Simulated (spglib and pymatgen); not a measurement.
**Co7Mo6 in R-3m**

Space group R-3m, hexagonal axes (No. 166); a = b = 4.750 Å, c = 25.532 Å, α = β = 90.00°, γ = 120.00°

| atom | site | symmetry | x | y | z |
|---|---|---|---|---|---|
| Co | 18h | .m | 0.3339 | 0.1670 | 0.0770 |
| Co | 3a | -3m | 0.0000 | 0.0000 | 0.0000 |
| Mo | 6c | 3m | 0.0000 | 0.0000 | 0.1657 |
| Mo | 6c | 3m | 0.0000 | 0.0000 | 0.3473 |
| Mo | 6c | 3m | 0.0000 | 0.0000 | 0.4503 |

Task: Decompose the zone-centre vibrations into irreducible representations and say which are IR or Raman active.

Result: Point group -3m, 13 atoms in the primitive cell, 39 modes. Γ = 5A1g + A2g + 6Eg + A1u + 6A2u + 7Eu. Acoustic: A2u + Eu. IR active: 5A2u + 6Eu. Raman active: 5A1g + 6Eg. Silent: A2g + A1u. (Labels as in phonopy's character tables, standard setting.)

Structure: Materials Project mp-567747, relaxed with DFT. Analysis: spglib and pymatgen, 0.01 Å.
